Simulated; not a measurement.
## HfO$_{2}$: one structure

This cell was written in a non-standard basis with a shifted origin.

```
HfO2
1.0
   -4.01852     4.01852     0.00000
    0.00000    -4.01852    10.64689
    0.00000     0.00000    10.64689
Hf O
4 8
Direct
  0.77243   0.15906   0.22349
  0.27243   0.15906   0.72349
  0.77243   0.65906   0.47349
  0.27243   0.65906   0.97349
  0.77243   0.15906   0.42518
  0.27243   0.15906   0.52179
  0.27243   0.65906   0.77179
  0.77243   0.65906   0.27179
  0.77243   0.65906   0.67518
  0.27243   0.15906   0.92518
  0.77243   0.15906   0.02179
  0.27243   0.65906   0.17518
```

Question: Determine the space group and list the independent atoms.

Answer: Tetragonal, point group 4/mmm, Pearson symbol tI12, anatase structure; the primitive cell holds 6 atoms. Sites, in one of the equivalent choices of origin:

Space group I4₁/amd, origin choice 1 (No. 141); a = b = 4.0185 Å, c = 10.6469 Å, α = β = γ = 90.00°

```json
[
 {"atom": "Hf", "site": "4b", "symmetry": "-4m2", "x": "0.0000", "y": "0.0000", "z": "0.5000"},
 {"atom": "O", "site": "8e", "symmetry": "2mm.", "x": "0.0000", "y": "0.0000", "z": "0.2983"}
]
```

Relaxed structure: PBE, not spin-polarised, no dispersion term. This is a model phase: the elements were set into a structure type, and it need not exist. Analysis: spglib and pymatgen, 0.01 Å.
